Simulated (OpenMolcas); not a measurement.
System: Ni(Br)(SH)(dadMe), isolated, at a loosely converged GFN2-xTB geometry, the same for all spins.

```xyz
18

Ni     0.0000     0.0000     0.0000
Br     0.6938     2.0510    -0.1139
S     -2.0394     0.7633    -0.0125
H     -2.2496     0.2604     1.2111
C     -1.9018    -2.4796    -0.0394
N     -0.5900    -1.9060     0.0355
C      0.4290    -2.6855    -0.0289
C      1.7388    -2.1024    -0.0060
N      1.8307    -0.8235    -0.0337
C      3.1210    -0.2069    -0.0302
H     -2.4021    -2.1231    -0.9424
H     -1.8672    -3.5737    -0.0520
H     -2.4968    -2.1389     0.8105
H      0.3271    -3.7667    -0.1200
H      2.6152    -2.7503     0.0175
H      3.9277    -0.9463    -0.0355
H      3.2094     0.4349     0.8489
H      3.2053     0.4490    -0.8987
```

Parameters from state-averaged CASSCF(8,5) on the 3d orbitals, ANO-RCC-VDZP on Ni, S, N and ANO-RCC-VDZ on Br, H, C, scalar-relativistic DKH2, RICD integrals (OpenMolcas):

```json
{
  "B (Racah)": "1202 cm⁻¹",
  "C (Racah)": "4462 cm⁻¹",
  "one_electron_ligand_field_levels": "0, 156, 1060, 3120, 16540 cm⁻¹"
}
```

The parameters are least-squares fits to the active-space integrals of the highest spin's orbitals (rms remainder 843 cm⁻¹), not to the state energies.

Q: List the lowest spin-free CASSCF states.

A: 
| state | orbital degeneracy | energy (cm⁻¹) |
|---|---|---|
| triplet (non-degenerate) | 1 | 0.0 |
| triplet (non-degenerate) | 1 | 680 |
| triplet (non-degenerate) | 1 | 1510 |
| singlet (non-degenerate) | 1 | 6210 |
| triplet (non-degenerate) | 1 | 6810 |
| triplet (non-degenerate) | 1 | 12630 |

Ligand-to-metal charge-transfer configurations lie outside the minimal active space. All energies are vertical, at one fixed geometry that need not be a minimum. CASSCF on this space leaves out dynamic correlation. The species was generated by rule and need not be a known compound. The levels of theory run here disagree on the lowest spin (CASSCF triplet, SC-NEVPT2 singlet, XMS-CASPT2 (IPEA 0) singlet), so these runs don't settle the ground state.
